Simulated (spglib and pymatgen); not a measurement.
Space group P-62m (No. 189); a = 6.9749 Å, b = 6.9749 Å, c = 3.4246 Å, α = 90.00°, β = 90.00°, γ = 120.00°

```csv
atom,site,symmetry,x,y,z
Zr,3g,m2m,0.5959,0.5959,0.5000
Si,2c,-6..,0.3333,0.6667,0.0000
Si,1b,-62m,0.0000,0.0000,0.5000
Re,3f,m2m,0.2544,0.2544,0.0000
```

**Question.** Expand the sites to the full conventional cell.

**Answer.** 9 atoms, in fractional coordinates:

```csv
atom,x,y,z
Zr,0.0000,0.4041,0.5000
Zr,0.4041,0.0000,0.5000
Zr,0.5959,0.5959,0.5000
Si,0.3333,0.6667,0.0000
Si,0.6667,0.3333,0.0000
Si,0.0000,0.0000,0.5000
Re,0.0000,0.7456,0.0000
Re,0.2544,0.2544,0.0000
Re,0.7456,0.0000,0.0000
```

Coordinates from mp-1079238 of the Materials Project (computed, not measured). (spglib and pymatgen; tolerance 0.01 Å.)
